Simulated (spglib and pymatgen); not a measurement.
# KY(PSe$_{3}$)$_{2}$ in P2₁2₁2₁

Space group P2₁2₁2₁ (No. 19); a = 6.849 Å, b = 7.550 Å, c = 21.871 Å, α = β = γ = 90.00°

```
atom  site  symmetry       x       y       z
----  ----  --------  ------  ------  ------
K       4a         1  0.8763  0.0195  0.0040
Y       4a         1  0.2174  0.6805  0.2513
P       4a         1  0.3237  0.0519  0.8898
P       4a         1  0.3078  0.1714  0.3345
Se      4a         1  0.3704  0.0486  0.2429
Se      4a         1  0.1193  0.0396  0.4820
Se      4a         1  0.0881  0.2366  0.6288
Se      4a         1  0.0675  0.3724  0.3312
Se      4a         1  0.6115  0.2341  0.1198
Se      4a         1  0.0746  0.3676  0.1704
```

### Question
Expand the sites to the full conventional cell.

### Answer
40 atoms, in fractional coordinates:

```
atom       x       y       z
----  ------  ------  ------
K     0.1237  0.5195  0.4960
K     0.3763  0.4805  0.9960
K     0.6237  0.9805  0.5040
K     0.8763  0.0195  0.0040
Y     0.2174  0.6805  0.2513
Y     0.2826  0.3195  0.7513
Y     0.7174  0.8195  0.7487
Y     0.7826  0.1805  0.2487
P     0.1763  0.9481  0.3898
P     0.3237  0.0519  0.8898
P     0.6763  0.5519  0.6102
P     0.8237  0.4481  0.1102
P     0.1922  0.8286  0.8345
P     0.3078  0.1714  0.3345
P     0.6922  0.6714  0.1655
P     0.8078  0.3286  0.6655
Se    0.1296  0.9514  0.7429
Se    0.3704  0.0486  0.2429
Se    0.6296  0.5486  0.2571
Se    0.8704  0.4514  0.7571
Se    0.1193  0.0396  0.4820
Se    0.3807  0.9604  0.9820
Se    0.6193  0.4604  0.5180
Se    0.8807  0.5396  0.0180
Se    0.0881  0.2366  0.6288
Se    0.4119  0.7634  0.1288
Se    0.5881  0.2634  0.3712
Se    0.9119  0.7366  0.8712
Se    0.0675  0.3724  0.3312
Se    0.4325  0.6276  0.8312
Se    0.5675  0.1276  0.6688
Se    0.9325  0.8724  0.1688
Se    0.1115  0.2659  0.8802
Se    0.3885  0.7341  0.3802
Se    0.6115  0.2341  0.1198
Se    0.8885  0.7659  0.6198
Se    0.0746  0.3676  0.1704
Se    0.4254  0.6324  0.6704
Se    0.5746  0.1324  0.8296
Se    0.9254  0.8676  0.3296
```

Coordinates from mp-571057 of the Materials Project (computed, not measured). Analysis: spglib and pymatgen, 0.01 Å.
